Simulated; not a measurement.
Output of an unnamed-code run (abridged):

```
WARN dft: RAYON_NUM_THREADS=1 ignored (pool sized by the plan → 1); use --threads N
scf.n_bands auto-derived: 24 (N_el = 37.0; filled up to band 19; 23 by the electrons, moments and atoms)
Pseudopotentials: kind: paw
Pseudopotential: Rb, paw, valence charge 9
Pseudopotential: Sr, paw, valence charge 10
Crystal: 4 atoms, lattice volume = 322.780 Å³
Basis set: ecut = 420 eV, 6307 PW (Γ), exchange–correlation on 120×120×120 points (8 copies of the dense FFT grid, shifted against one another)
Bands: 24, of which v1, the nominal top of the filled ones, is band 19 counted from 1 (18 counted from 0)
Symmetry: 16 space group operations
Space group: I4/mmm (ITA 139), of the structure as read, at distance tolerance 6.9e-5 Å
k-points: 18 of 125
PAW frozen core: Rb, regenerated for the run's functional, and the local potential with it
PAW frozen core: Sr, regenerated for the run's functional, and the local potential with it
Initial density: superposition of atomic densities (chi_scale 0.1, normalization cell, long waves kept (reshape's long-wave potential 0.00 eV rms))
Initial wavefunctions: pseudopotential atomic-orbital guess
Eigensolver: davidson
Functional: x = pbesol(κ = 0.804, μ = 0.12345679012345678), c = pbesol(β = 0.046)
SCF iter   1: F=—  HF=-13142.858118 eV  |F-HF|=—  |Δ(HF+E_count)|=         —  Δρ=3.22e-3  dr2=1.09e-1  ethr=3.10e-3  ⟨swp⟩=9.9  Hψ=2380  notcnv=0
all-band conjugate gradients solve this SCF's bands
preconditioner: auto → Kerker (q_TF=auto, 1.902 Å⁻¹)
SCF iter   2: F=—  HF=-13142.846590 eV  |F-HF|=—  |Δ(HF+E_count)|=   1.15e-2  Δρ=2.20e-3  dr2=5.77e-2  ethr=2.94e-4  ⟨swp⟩=1.1  Hψ=592  notcnv=0
SCF iter   3: F=—  HF=-13142.836515 eV  |F-HF|=—  |Δ(HF+E_count)|=   1.01e-2  Δρ=7.85e-4  dr2=4.38e-3  ethr=1.56e-4  ⟨swp⟩=2.4  Hψ=793  notcnv=0
SCF iter   4: F=—  HF=-13142.836187 eV  |F-HF|=—  |Δ(HF+E_count)|=   3.28e-4  Δρ=2.45e-4  dr2=2.09e-4  ethr=1.18e-5  ⟨swp⟩=2.3  Hψ=853  notcnv=0
SCF iter   5: F=—  HF=-13142.836169 eV  |F-HF|=—  |Δ(HF+E_count)|=   1.73e-5  Δρ=4.97e-5  dr2=2.58e-5  ethr=5.66e-7  ⟨swp⟩=2.7  Hψ=903  notcnv=0
SCF iter   6: F=—  HF=-13142.836184 eV  |F-HF|=—  |Δ(HF+E_count)|=   1.50e-5  Δρ=1.81e-5  dr2=3.10e-6  ethr=6.96e-8  ⟨swp⟩=2.0  Hψ=474  notcnv=0
SCF iter   7: F=—  HF=-13142.836185 eV  |F-HF|=—  |Δ(HF+E_count)|=   3.64e-7  Δρ=3.30e-6  dr2=1.76e-7  ethr=8.39e-9  ⟨swp⟩=3.4  Hψ=743  notcnv=0
SCF iter   8: F=-13142.836184 eV  HF=-13142.836184 eV  |F-HF|=1.10e-8  |Δ(HF+E_count)|=   2.73e-8  Δρ=1.38e-6  dr2=2.38e-8  ethr=2.70e-10  ⟨swp⟩=7.0  Hψ=1914  notcnv=0
SCF 1 converged in 8 iterations: F = -13142.836184 eV  dr2 = 2.38e-8
SCF converged after 8 iterations
Free energy (F): -13142.836184 eV
Harris-Foulkes:  -13142.836184 eV  (|F-HF|=1.10e-8)
Internal energy: -13142.581993 eV  (E = F + TS)
E sigma→0 (E₀):  -13142.709089 eV
Entropy (-TS):   -0.254192 eV (-63.548 meV/atom)
Fermi energy:    2.447837 eV
--- Per-component energies (eV) ---
  E_band       = -506.171178
  E_kinetic    = 763.934891
  E_local      = -2959.172210  (includes V_loc(G=0)·N_el)
  E_nonlocal   = 804.818931
  E_hartree    = 791.142057
  E_xc         = -534.050799
  E_vxc        = -530.490005  (∫ρ·V_xc dr)
  E_paw        = -10360.980397  (= ΣΔE_a)
  E_vpaw       = -167.546924  (= ΣTr[D̂ρ^β])
  E_aug_tail   = -0.000073  (compensation charges beyond the density's cutoff)
  E_ewald      = -1648.779754
  E_core_change = 0.505362  (= ΣΔE_core)
  E_smearing   = -0.254192  (= −TS)
  E_closure    = -0.000000  (closes the sum)
  Σ components = -13142.836184   (vs F -13142.836184, Δ=0.00e0)
--- Forces (eV/Å), atoms counted from 1 ---
  atom   1  Rb     0.00000000    -0.00000000     0.00000000
   [... zero for the other atoms too ...]
  max |Σ_I F_I| component: 4.34e-18 eV/Å
--- Stress (GPa, compression-positive) ---
       -0.247458       0.000000       0.000000
        0.000000      -0.247458      -0.000000
        0.000000      -0.000000      -0.252460
  P = ⅓ Tr σ = -0.2491 GPa (-2.491 kbar)
  The stress holds the Pulay correction. Without it, at fixed plane waves, as pw.x and ABINIT print it: P = -0.2496 GPa
--- Band table (eV; the first three rows and the last of 18) ---
  k-point 0: bands = ["-35.1968", "-26.1292", "-26.1226", "-26.1222", "-17.1440", "-17.1440", "-17.1420", "-10.2794", "-10.2638", "-10.2638", "-10.2224", "-10.2224", "-10.2039", "-10.1821", "-10.1821", "-10.1815", "0.0225", "2.7015", "3.0940", [...]
  k-point 1: bands = ["-35.1968", "-26.1281", "-26.1230", "-26.1228", "-17.1440", "-17.1440", "-17.1420", "-10.2886", "-10.2508", "-10.2369", "-10.2367", "-10.2314", "-10.2027", "-10.1955", "-10.1859", "-10.1771", "0.3343", "2.7886", "2.9527", [...]
  k-point 2: bands = ["-35.1968", "-26.1257", "-26.1244", "-26.1238", "-17.1442", "-17.1441", "-17.1420", "-10.2994", "-10.2671", "-10.2519", "-10.2256", "-10.2136", "-10.2008", "-10.1926", "-10.1866", "-10.1723", "1.1395", "2.1005", "2.5128", [...]
  k-point 17: bands = ["-35.1968", "-26.1266", "-26.1247", "-26.1226", "-17.1440", "-17.1440", "-17.1419", "-10.2700", "-10.2694", "-10.2483", "-10.2287", "-10.2039", "-10.1992", "-10.1990", "-10.1933", "-10.1929", "0.8536", "1.3786", "2.2786", [...]
```

The structure:

```xyz
4
Lattice="-3.4118 3.4118 6.9325 3.4118 -3.4118 6.9325 3.4118 3.4118 -6.9325" Properties=species:S:1:pos:R:3 pbc="T T T"
Rb     0.0000     3.4118     3.4662
Rb     3.4118     0.0000     3.4662
Rb     0.0000     0.0000     6.9325
Sr     0.0000     0.0000     0.0000
```

Problem. Reconstruct the input of this run.

Solution. Other spellings and defaults could give the same log, and not every line can be read from it. The input that was run (DFT, PBEsol, plane waves, PAW files made with PBE):

Input for a build of the unnamed code from before 0.2:
```yaml
crystal:
  lattice:
    - [-3.41177000, 3.41177000, 6.93246000]
    - [3.41177000, -3.41177000, 6.93246000]
    - [3.41177000, 3.41177000, -6.93246000]
  atoms:
    - { symbol: Rb, position: [0.75000000, 0.25000000, 0.50000000] }
    - { symbol: Rb, position: [0.25000000, 0.75000000, 0.50000000] }
    - { symbol: Rb, position: [0.50000000, 0.50000000, 0.00000000] }
    - { symbol: Sr, position: [0.00000000, 0.00000000, 0.00000000] }
basis:
  ecutwfc: 420.0
kpoints:
  mp_grid:
    grid: [5, 5, 5]
hamiltonian:
  xc: pbesol
  pseudopotentials:
    paw: { folder: ./paw }
    kind: paw
scf:
  occupations:
    method: fermi_dirac
    width: 0.136
output:
  forces: true
  eigenvalues: true
  stress: true
```

The starting cell comes from a database of computed structures (which also holds hypothetical and non-ambient phases and stackings), without a prior relaxation at this level. The unnamed code's pressure includes its estimate of the finite-basis (Pulay) stress.

The unnamed code is a quantum-chemistry and plane-wave program.
